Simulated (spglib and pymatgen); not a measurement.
Total pair distribution g(r) of the ideal crystal, all pairs weighted alike, broadened by a Gaussian of σ = 0.08 Å:

```
r (Å) | g(r)
      2.5 |  0.00
      2.6 |  0.06
      2.7 | ##### 1.38
      2.8 | ########################## 7.26
      2.9 | ############################## 8.41
      3.0 | ######## 2.16
      3.1 |  0.12
      3.2 |  0.00
      3.3 |  0.00
      3.4 |  0.00
      3.5 |  0.00
      3.6 |  0.00
      3.7 |  0.00
      3.8 |  0.02
      3.9 | ## 0.45
      4.0 | ####### 2.00
      4.1 | ####### 1.93
      4.2 | # 0.41
      4.3 |  0.02
      4.4 |  0.00
      4.5 |  0.09
      4.6 | ## 0.48
      4.7 | ## 0.54
      4.8 | ### 0.72
      4.9 | ############ 3.47
      5.0 | ############### 4.34
      5.1 | #### 1.17
      5.2 |  0.08
      5.3 | # 0.29
      5.4 | ###### 1.81
      5.5 | ######### 2.46
      5.6 | ### 0.97
      5.7 | #### 1.11
      5.8 | ### 0.90
      5.9 | # 0.16
      6.0 |  0.01
```

### Question
To which candidate does the pair distribution belong?
(A) LiPb3, I4/mmm (No. 139), a = b = 4.7803 Å, c = 9.7812 Å, α = β = γ = 90.00°
(B) LiAg3, P6₃/mmc (No. 194), a = b = 5.7409 Å, c = 4.6584 Å, α = β = 90.00°, γ = 120.00°
(C) LiMg, Pmma (No. 51), a = 5.0257 Å, b = 3.0524 Å, c = 5.3805 Å, α = β = γ = 90.00°

### Answer
B, LiAg3, P6₃/mmc (No. 194), a = b = 5.7409 Å, c = 4.6584 Å, α = β = 90.00°, γ = 120.00°

Other candidates: LiPb3, DFT-relaxed, Materials Project mp-1185275; LiMg, DFT-relaxed, Materials Project mp-1094675.

Structure: Materials Project mp-1185342, relaxed with DFT. By spglib and pymatgen, symprec 0.01 Å.
